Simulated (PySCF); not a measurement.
Gas-phase reaction: 2 Cu₃Cl₃ + 3 H₂ ⇌ 6 CuH + 3 Cl₂

Method: PySCF energies (xtb for GFN2) plus ideal-gas RRHO corrections (1 bar). S°(298 K) at PBE0/def2-TZVP differs from the NASA 1993 table for Cu₃Cl₃ (-13 J/mol/K); whether the harmonic model or the table's entry is off was not settled. † marks an energy on the PBE0/def2-TZVP geometry and frequencies; other levels use their own. CCSD(T) freezes the core. All species are closed-shell singlets. B3LYP is the form with VWN-RPA correlation. Cu: all electrons, no relativistic terms. CCSD(T) isn't extrapolated to the basis-set limit. The harmonic model lacks anharmonicity and excited electronic states, which grow with temperature; levels with a mode under 35 cm⁻¹ are left out. Soft modes under 120 cm⁻¹ make the harmonic entropy rough for Cu₃Cl₃. Warning, large T1 diagnostic: Cu₃Cl₃, CuH (CCSD(T)/def2-SVP†).

ΔH° and ΔS° at 298 K: B3LYP/def2-TZVP† 2051 kJ, 624 J/K; CCSD(T)/def2-SVP† 2529 kJ, 624 J/K; GFN2-xTB 956 kJ, 553 J/K.

Question: With the heat capacities included, give log10 K (1 bar) at 600, 1000, 1200, 1600, 2000 K from B3LYP/def2-TZVP†, CCSD(T)/def2-SVP†, GFN2-xTB.

Answer: 
| T (K) | B3LYP/def2-TZVP† | CCSD(T)/def2-SVP† | GFN2-xTB |
|---|---|---|---|
| 600 | -146.6 | -188.2 | -54.9 |
| 1000 | -76.0 | -101.0 | -22.5 |
| 1200 | -58.5 | -79.3 | -14.6 |
| 1600 | -36.8 | -52.3 | -4.7 |
| 2000 | -23.8 | -36.3 | 1.1 |
